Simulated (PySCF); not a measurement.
Gas-phase reaction: 2 SiHCl3 + 2 SiH2Cl → 4 SiHCl2 + H2

Method: PySCF energies plus ideal-gas RRHO corrections (1 bar). † marks an energy on the PBE0/def2-TZVP geometry and frequencies; other levels use their own. MP2 and CCSD(T) freeze the core. Open shells (unrestricted): SiH2Cl (multiplicity 2), SiHCl2 (multiplicity 2); the rest are closed-shell singlets. SiH2Cl, SiHCl2: computed as isolated molecules; such fragments, hydroxides, amides, oligomers or adducts are transient or little studied in the gas. MP2 isn't extrapolated to the basis-set limit; its ΔH°(298 K) is 344.6 kJ in def2-SVP and 340.8 kJ in def2-TZVPP. CCSD(T) isn't extrapolated to the basis-set limit; its ΔH°(298 K) is 340.4 kJ in def2-SVP and 335.9 kJ in def2-TZVPP. The harmonic model lacks anharmonicity and excited electronic states, which grow with temperature; levels with a mode under 35 cm⁻¹ are left out.

ΔH° and ΔS° at 298 K: CCSD(T)/def2-SVP† 340 kJ, 164 J/K; MP2/def2-SVP† 345 kJ, 164 J/K; MP2/def2-TZVPP† 341 kJ, 164 J/K; PBE/def2-SVP 295 kJ, 164 J/K.

### Question
With the heat capacities included, give log10 K (1 bar) at 500, 800, 1000, 1600, 1800 K from CCSD(T)/def2-SVP†, MP2/def2-SVP†, MP2/def2-TZVPP†, PBE/def2-SVP.

### Answer
| T (K) | CCSD(T)/def2-SVP† | MP2/def2-SVP† | MP2/def2-TZVPP† | PBE/def2-SVP |
|---|---|---|---|---|
| 500 | -26.9 | -27.4 | -27.0 | -22.2 |
| 800 | -13.5 | -13.8 | -13.5 | -10.5 |
| 1000 | -9.1 | -9.3 | -9.1 | -6.7 |
| 1600 | -2.4 | -2.6 | -2.4 | -0.9 |
| 1800 | -1.2 | -1.3 | -1.2 | 0.1 |
